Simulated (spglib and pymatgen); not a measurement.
Space group I4mm (No. 107); a = 3.8569 Å, b = 3.8569 Å, c = 12.8010 Å, α = 90.00°, β = 90.00°, γ = 90.00°

```json
[
 {"atom": "Sr", "site": "2a", "symmetry": "4mm", "x": "0.0000", "y": "0.0000", "z": "0.6453"},
 {"atom": "Nd", "site": "2a", "symmetry": "4mm", "x": "0.0000", "y": "0.0000", "z": "0.3586"},
 {"atom": "Mn", "site": "2a", "symmetry": "4mm", "x": "0.0000", "y": "0.0000", "z": "0.0027"},
 {"atom": "O", "site": "2a", "symmetry": "4mm", "x": "0.0000", "y": "0.0000", "z": "0.8327"},
 {"atom": "O", "site": "2a", "symmetry": "4mm", "x": "0.0000", "y": "0.0000", "z": "0.1773"},
 {"atom": "O", "site": "4b", "symmetry": "2mm.", "x": "0.0000", "y": "0.5000", "z": "0.4917"}
]
```

Question: Compute the powder pattern for Mo Kα radiation (λ = 0.71073 Å).

Answer: Simulated powder pattern, Mo Kα, λ = 0.71073 Å (kinematic, ideal powder, no thermal factors, no anomalous dispersion; the 30 strongest lines at most, above 1 %, up to 2θ = 45°):

| 2θ (°) | d (Å) | I/Imax (%) | hkl |
|---|---|---|---|
| 6.37 | 6.401 | 11 | (002) |
| 11.04 | 3.693 | 23 | (101) |
| 12.75 | 3.200 | 10 | (004) |
| 14.27 | 2.861 | 100 | (103) |
| 14.97 | 2.727 | 68 | (110) |
| 16.29 | 2.509 | 6.3 | (112) |
| 19.18 | 2.133 | 30 | (105)+(006) |
| 19.71 | 2.076 | 30 | (114) |
| 21.24 | 1.928 | 38 | (200) |
| 24.00 | 1.709 | 7.0 | (211) |
| 24.42 | 1.680 | 19 | (116) |
| 24.84 | 1.652 | 12 | (107) |
| 24.85 | 1.652 | 7.8 | (204) |
| 25.66 | 1.600 | 3.9 | (008) |
| 25.68 | 1.599 | 41 | (213) |
| 28.77 | 1.431 | 25 | (206)+(215) |
| 29.84 | 1.380 | 5.7 | (118) |
| 30.21 | 1.364 | 12 | (220) |
| 32.90 | 1.255 | 10 | (217) |
| 33.55 | 1.231 | 6.6 | (208) |
| 33.56 | 1.231 | 9.2 | (303) |
| 33.88 | 1.220 | 12 | (310) |
| 35.72 | 1.159 | 4.5 | (1 1 10) |
| 36.03 | 1.149 | 9.5 | (226)+(305) |
| 36.34 | 1.140 | 9.0 | (314) |
| 37.20 | 1.114 | 8.6 | (1 0 11) |
| 39.22 | 1.059 | 8.2 | (316) |
| 40.06 | 1.038 | 10 | (323) |
| 42.98 | 0.970 | 3.6 | (318) |
| 43.23 | 0.965 | 10 | (2 1 11) |

Coordinates from mp-1217982 of the Materials Project (computed, not measured). By spglib and pymatgen, symprec 0.01 Å.
